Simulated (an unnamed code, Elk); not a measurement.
An Elk input for a self-consistent single point of CsYbBr₃ (P1, 5 atoms in the cell) (DFT, PBEsol, all-electron FP-LAPW, Elk's shipped species files, default APW+lo basis):

```
tasks
  0

xctype
  22

rmtscf
  0.97

swidth
  0.000734986

maxscl
  100

avec
   10.8419445921    0.0000000000    0.0000000000
    0.0000000000   10.8419445921    0.0000000000
    0.0000000000    0.0000000000   10.8419445921

atoms
  3
  'Cs.in'
  1
  0.0004050000  0.0013900000  -0.0001180000    0.0 0.0 0.0
  'Yb.in'
  1
  0.5005530000  0.4996310000  0.4954610000    0.0 0.0 0.0
  'Br.in'
  3
  -0.0000810000  0.5001000000  0.5031410000    0.0 0.0 0.0
  0.5011990000  0.0007970000  0.5026020000    0.0 0.0 0.0
  0.4979240000  0.4980830000  -0.0010870000    0.0 0.0 0.0

ngridk
  3 3 3
```

Translate this input to the unnamed code.

This is the input that was run; spellings and numerical settings could be chosen otherwise.

Input for the unnamed code:
```yaml
crystal:
  lattice:
    - [5.737310, 0.000000, 0.000000]
    - [0.000000, 5.737310, 0.000000]
    - [0.000000, 0.000000, 5.737310]
  atoms:
    - { symbol: Cs, position: [0.000405, 0.001390, -0.000118] }
    - { symbol: Yb, position: [0.500553, 0.499631, 0.495461] }
    - { symbol: Br, position: [-0.000081, 0.500100, 0.503141] }
    - { symbol: Br, position: [0.501199, 0.000797, 0.502602] }
    - { symbol: Br, position: [0.497924, 0.498083, -0.001087] }
kpoints:
  mp_grid: { grid: [3, 3, 3] }
hamiltonian:
  xc: pbesol
  pseudopotentials: { paw: { folder: ./paw }, kind: paw }
scf:
  occupations: { method: fermi_dirac, width: 0.02 eV }
output:
  forces: true
  eigenvalues: true
  stress: true
```

Basis settings and potentials, where a program has them, do not carry over. This input uses DFT, PBEsol, plane waves, PAW files made with PBE.

The starting cell comes from a database of computed structures (which also holds hypothetical and non-ambient phases and stackings), without a prior relaxation at this level. Its atoms were displaced at random from the sites of space group no. 221.
